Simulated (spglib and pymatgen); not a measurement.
**NaNbSe$_{2}$ in P6₃/mmc**

Space group P6₃/mmc (No. 194); a = 3.575 Å, b = 3.575 Å, c = 14.810 Å, α = 90.00°, β = 90.00°, γ = 120.00°

```
atom  site  symmetry       x       y       z
----  ----  --------  ------  ------  ------
Na      2a      -3m.  0.0000  0.0000  0.0000
Nb      2b      -6m2  0.0000  0.0000  0.2500
Se      4f       3m.  0.3333  0.6667  0.1388
```

Question: Decompose the zone-centre vibrations into irreducible representations and say which are IR or Raman active.

Answer: Point group 6/mmm, 8 atoms in the primitive cell, 24 modes. Γ = A1g + 2B1g + E1g + 2E2g + 3A2u + 2B2u + 3E1u + 2E2u. Acoustic: A2u + E1u. IR active: 2A2u + 2E1u. Raman active: A1g + E1g + 2E2g. Silent: 2B1g + 2B2u + 2E2u. (Labels as in phonopy's character tables, standard setting.)

Structure: Materials Project mp-7939, relaxed with DFT. Worked out with spglib and pymatgen to 0.01 Å.
